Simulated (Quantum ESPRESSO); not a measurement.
# Input and output of a self-consistent single point for Se (C2, 3 atoms in the cell) (Quantum ESPRESSO)

Method: LDA (PZ), PSlibrary ultrasoft (LDA) pseudopotentials (plane waves; Quantum ESPRESSO 7.5).

Input:

```fortran
&control
  calculation = 'scf'
  prefix = 'se'
  outdir = './tmp'
  pseudo_dir = './'
  tprnfor = .true.
  tstress = .true.
/
&system
  ibrav = 0
  nat = 3
  ntyp = 1
  ecutwfc = 30
  ecutrho = 180
  occupations = 'smearing'
  smearing = 'fd'
  degauss = 0.000734986
/
&electrons
  conv_thr = 1.0d-10
  mixing_beta = 0.3
/
ATOMIC_SPECIES
Se    78.9710  Se.pz-n-rrkjus_psl.1.0.0.UPF
ATOMIC_POSITIONS angstrom
Se    0.49309988    0.85407413    3.30990165
Se    3.44690839    0.00000000    0.00000000
Se    0.49309988   -0.85407413    1.65494834
K_POINTS automatic
5 5 3  0 0 0
CELL_PARAMETERS angstrom
   2.19155500    -3.79588500     0.00000000
   2.19155500     3.79588500     0.00000000
   0.00000000     0.00000000     4.96485000
```

Output, abridged:

```
     Message from routine setup:
     using ibrav=0 with symmetry is DISCOURAGED, use correct ibrav instead
     G-vector sticks info
     --------------------
     sticks:   dense  smooth     PW     G-vecs:    dense   smooth      PW
     Sum         847     571    163                22811    12387    2015

     bravais-lattice index     =            0
     lattice parameter (alat)  =       8.2829  a.u.
     unit-cell volume          =     557.4400 (a.u.)^3
     number of atoms/cell      =            3
     number of atomic types    =            1
     number of electrons       =        18.00
     number of Kohn-Sham states=           13
     kinetic-energy cutoff     =      30.0000  Ry
     charge density cutoff     =     180.0000  Ry
     scf convergence threshold =      1.0E-10
     mixing beta               =       0.3000
     number of iterations used =            8  plain     mixing
     Exchange-correlation= LDA
                           (   1   1   0   0   0   0   0)

     crystal axes: (cart. coord. in units of alat)
               a(1) = (   0.500000  -0.866025   0.000000 )
               a(2) = (   0.500000   0.866025   0.000000 )
               a(3) = (   0.000000   0.000000   1.132723 )

     reciprocal axes: (cart. coord. in units 2 pi/alat)
               b(1) = (  1.000000 -0.577350  0.000000 )
               b(2) = (  1.000000  0.577350 -0.000000 )
               b(3) = ( -0.000000  0.000000  0.882828 )

     ./Se.pz-n-rrkjus_psl.1.0.0.UPF
     Pseudo is Ultrasoft + core correction, Zval =  6.0
     Using radial grid of 1211 points,  4 beta functions with:
     Q(r) pseudized with 0 coefficients

     atomic species   valence    mass     pseudopotential
     Se                6.00    78.97100     Se( 1.00)

      2 Sym. Ops. (no inversion) found

   Cartesian axes

     site n.     atom                  positions (alat units)
         1        Se     tau(   1) = (   0.1125000   0.1948557   0.7551491  )
         2        Se     tau(   2) = (   0.7864069   0.0000000   0.0000000  )
         3        Se     tau(   3) = (   0.1125000  -0.1948557   0.3775740  )

     number of k points=    24  Fermi-Dirac smearing, width (Ry)=  0.0007
                       cart. coord. in units 2pi/alat
        k(    1) = (   0.0000000   0.0000000   0.0000000), wk =   0.0266667
        k(    2) = (   0.0000000   0.0000000   0.2942761), wk =   0.0533333
        k(    3) = (   0.2000000   0.1154701   0.0000000), wk =   0.1066667
   [... 21 lines left out ...]

     Dense  grid:    22811 G-vectors     FFT dimensions: (  36,  36,  45)

     Smooth grid:    12387 G-vectors     FFT dimensions: (  30,  30,  36)

     Initial potential from superposition of free atoms

     starting charge      17.9998, renormalised to      18.0000

     Self-consistent Calculation

     iteration #  1     ecut=    30.00 Ry     beta= 0.30
     Davidson diagonalization with overlap
     ethr =  1.00E-02,  avg # of iterations =  5.9

     Threshold (ethr) on eigenvalues was too large:
     Diagonalizing with lowered threshold

     Davidson diagonalization with overlap
     ethr =  1.54E-04,  avg # of iterations =  2.9

     total energy              =     -62.85307450 Ry
     estimated scf accuracy    <       0.02666527 Ry

     iteration #  2     ecut=    30.00 Ry     beta= 0.30
     Davidson diagonalization with overlap
     ethr =  1.48E-04,  avg # of iterations =  1.0

     total energy              =     -62.84976106 Ry
     estimated scf accuracy    <       0.01072852 Ry

     iteration #  3     ecut=    30.00 Ry     beta= 0.30
     Davidson diagonalization with overlap
     ethr =  5.96E-05,  avg # of iterations =  1.2

     total energy              =     -62.85037452 Ry
     estimated scf accuracy    <       0.00022636 Ry

   [... 6 blocks of this kind left out ...]

     iteration # 10     ecut=    30.00 Ry     beta= 0.30
     Davidson diagonalization with overlap
     ethr =  6.88E-12,  avg # of iterations =  2.0

     total energy              =     -62.85040891 Ry
     estimated scf accuracy    <          1.4E-10 Ry

     iteration # 11     ecut=    30.00 Ry     beta= 0.30
     Davidson diagonalization with overlap
     ethr =  7.74E-13,  avg # of iterations =  2.0

     End of self-consistent calculation

          k = 0.0000 0.0000 0.0000 (  1523 PWs)   bands (ev):

   -11.5434  -7.4590  -7.3670   0.4484   0.5335   0.6447   2.3009   2.3655
     4.0275   6.2369   6.3039   6.6476  10.1798

          k = 0.0000 0.0000 0.2943 (  1570 PWs)   bands (ev):

   -11.0223  -9.5355  -5.4815  -0.3625   0.8748   0.9215   2.5765   3.0380
     3.3115   5.6162   5.7724   5.9343  10.8082

   [... 22 blocks of this kind left out ...]

     the Fermi energy is     5.2703 ev

!    total energy              =     -62.85040891 Ry
     estimated scf accuracy    <          8.8E-12 Ry
     smearing contrib. (-TS)   =      -0.00000000 Ry
     internal energy E=F+TS    =     -62.85040891 Ry

     The total energy is F=E-TS. E is the sum of the following terms:
     one-electron contribution =       0.34958682 Ry
     hartree contribution      =       7.04951779 Ry
     xc contribution           =     -19.15185769 Ry
     ewald contribution        =     -51.09765583 Ry

     convergence has been achieved in  11 iterations

     Forces acting on atoms (cartesian axes, Ry/au):

     atom    1 type  1   force =     0.01169735    0.01197700   -0.00379008
     atom    2 type  1   force =    -0.02339470    0.00000000    0.00000000
     atom    3 type  1   force =     0.01169735   -0.01197700    0.00379008

     Total force =     0.033713     Total SCF correction =     0.000003

          total   stress  (Ry/bohr**3)                   (kbar)     P=       -4.18
  -0.00003898   0.00000000   0.00000000           -5.73        0.00        0.00
   0.00000000  -0.00008160  -0.00003119            0.00      -12.00       -4.59
   0.00000000  -0.00003119   0.00003540            0.00       -4.59        5.21

   JOB DONE.
```

The run converged in 11 iterations.

The starting cell has typed, rounded lattice constants, without a prior relaxation at this level. Its lattice was rescaled by up to half a per cent. One atom was moved a little off its site on purpose.
